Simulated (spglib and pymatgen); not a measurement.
**Br in Immm**

Space group Immm (No. 71); a = 2.574 Å, b = 3.440 Å, c = 7.156 Å, α = 90.00°, β = 90.00°, γ = 90.00°

```
atom  site  symmetry       x       y       z
----  ----  --------  ------  ------  ------
Br      2a       mmm  0.0000  0.0000  0.0000
```

**Question.** Do the factor-group analysis of the Γ-point phonons.

**Answer.** Point group mmm, 1 atom in the primitive cell, 3 modes. Γ = B1u + B2u + B3u. Acoustic: B1u + B2u + B3u. IR active: none. Raman active: none. Silent: none. (Labels as in phonopy's character tables, standard setting.)

Coordinates from mp-998864 of the Materials Project (computed, not measured). By spglib and pymatgen, symprec 0.01 Å.
